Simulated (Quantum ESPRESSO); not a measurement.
## S in BeSe: quadrupolar couplings

Host, cell and atoms relaxed with PBE and no dispersion term (field gradients by PBE PAW (JTH datasets; density from pw.x of a modified build of Quantum ESPRESSO, gradients reconstructed from it by a script), 20 Ha, k-mesh 5×5×5 through Γ):

| site | site symmetry | Vzz (10²¹ V/m²) | η_Q | ∣C_Q∣ (MHz) |
|---|---|---|---|---|
| Be (atoms 1, 3, 5, 7) | -43m | 0 | – | 0 (⁹Be) |
| Se (atoms 2, 4, 6, 8) | -43m | 0 | – | – |

Its cell: a = 5.1804 Å, b = 5.1804 Å, c = 5.1804 Å, α = 90.00°, β = 90.00°, γ = 90.00°.

Changed cell (atom 2 is the new one; 20 Ha, k-mesh 5×5×5 through Γ):

```xyz
8
Lattice="5.1035 0.0000 0.0000 0.0000 5.1035 0.0000 0.0000 0.0000 5.1035" Properties=species:S:1:pos:R:3 pbc="T T T"
Be     0.0342     0.0342    -0.0342
S      1.2759     1.2759     3.8276
Be     0.0342     2.5176     2.5859
Se     1.2759     3.8276     1.2759
Be     2.5176     0.0342     2.5859
Se     3.8276     1.2759     1.2759
Be     2.5176     2.5176    -0.0342
Se     3.8276     3.8276     3.8276
```
The cell was made here from a computed Materials Project entry: one of 4 Se replaced by S, cell and atoms relaxed (PBE without dispersion, pw.x of Quantum ESPRESSO, symmetry kept). The parent is BeSe in F-43m; whether this form has been observed was not checked. The swapped cell is a model, not a known phase. Stability against distortions was not tested.

Quadrupole moments taken as inputs (sizes, barn, from the tables of PySCF and pymatgen): ⁹Be 0.0529, ³³S 0.0678.

Convention: |Vzz| is the largest principal value, η_Q = (Vxx − Vyy)/Vzz, |C_Q| = |eQVzz/h|. Cores are frozen. Se had no test against all-electron runs. The structure is static (0 K, no zero-point motion).

Problem. What do the sites of the changed cell show?

Solution. 
| site | distance to atom 2 (Å) | Vzz (10²¹ V/m²) | η_Q | ∣C_Q∣ (MHz) |
|---|---|---|---|---|
| Be (atoms 1, 3, 5, 7) | 2.15 | under 0.2 | – | under 0.25 |
| S (atom 2) | – | 0 | – | 0 |
| Se (atoms 4, 6, 8) | 3.61 | -2.52 | 0.00 | – |
The swap repeats in every cell, so this is an ordered compound and not a dilute impurity.
